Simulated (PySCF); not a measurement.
Gas-phase reaction: 2 WO3 + 4 Cl ⇌ 2 WO2Cl2 + O2

Computed with PySCF (xtb for GFN2) and rigid-rotor harmonic-oscillator thermochemistry at 1 bar. † marks an energy on the PBE0/def2-TZVP geometry and frequencies; other levels use their own. Open shells (unrestricted): Cl (multiplicity 2), O2 (multiplicity 3); the rest are closed-shell singlets. GFN2 has no spin-polarisation term. Spin-orbit splitting is ignored; it lowers the true energy and changes the entropy of Cl. W: scalar-relativistic def2 core potential, no spin-orbit coupling.

GFN2-xTB gives ΔH°(298 K) = -1074 kJ.

### Question
What do ωB97X-V/def2-TZVP†, LDA/def2-TZVP†, HF/def2-TZVP† give?

### Answer
ωB97X-V/def2-TZVP†: -1195 kJ; LDA/def2-TZVP†: -1341 kJ; HF/def2-TZVP†: -988 kJ. For scale, ΔH°(298 K) is -1074 kJ at this level, -1191 kJ at ωB97M-V/def2-TZVP†, and runs from -1341 to -988 kJ over the 18 levels computed († marks an energy on the PBE0/def2-TZVP geometry).
